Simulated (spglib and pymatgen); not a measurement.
TeF6 structure problem

Space group Pnma (No. 62); a = 9.4666 Å, b = 8.5763 Å, c = 4.9782 Å, α = 90.00°, β = 90.00°, γ = 90.00°

```json
[
 {"atom": "Te", "site": "4c", "symmetry": ".m.", "x": "0.3726", "y": "0.2500", "z": "0.4070"},
 {"atom": "F", "site": "8d", "symmetry": "1", "x": "0.2374", "y": "0.5990", "z": "0.0632"},
 {"atom": "F", "site": "4c", "symmetry": ".m.", "x": "0.0106", "y": "0.7500", "z": "0.2015"},
 {"atom": "F", "site": "4c", "symmetry": ".m.", "x": "0.2566", "y": "0.2500", "z": "0.1109"},
 {"atom": "F", "site": "8d", "symmetry": "1", "x": "0.4819", "y": "0.0985", "z": "0.2499"}
]
```

With the formal charges Te +6, F -1, give the electrostatic site potentials and the Ewald energy per formula unit.

Ewald energy -204.82 eV per TeF6 (-19762 kJ/mol). Potentials: Te (4c) -52.90 V, F (8d at 0.237, 0.599, 0.063) 15.24 V, F (4c at 0.011, 0.750, 0.202) 15.35 V, F (4c at 0.257, 0.250, 0.111) 15.72 V, F (8d at 0.482, 0.098, 0.250) 15.34 V (zero of potential: the cell average). This is the point-charge term alone, without repulsion, polarisation or covalency.

Structure: Materials Project mp-1875, relaxed with DFT. Analysis: spglib and pymatgen, 0.01 Å.
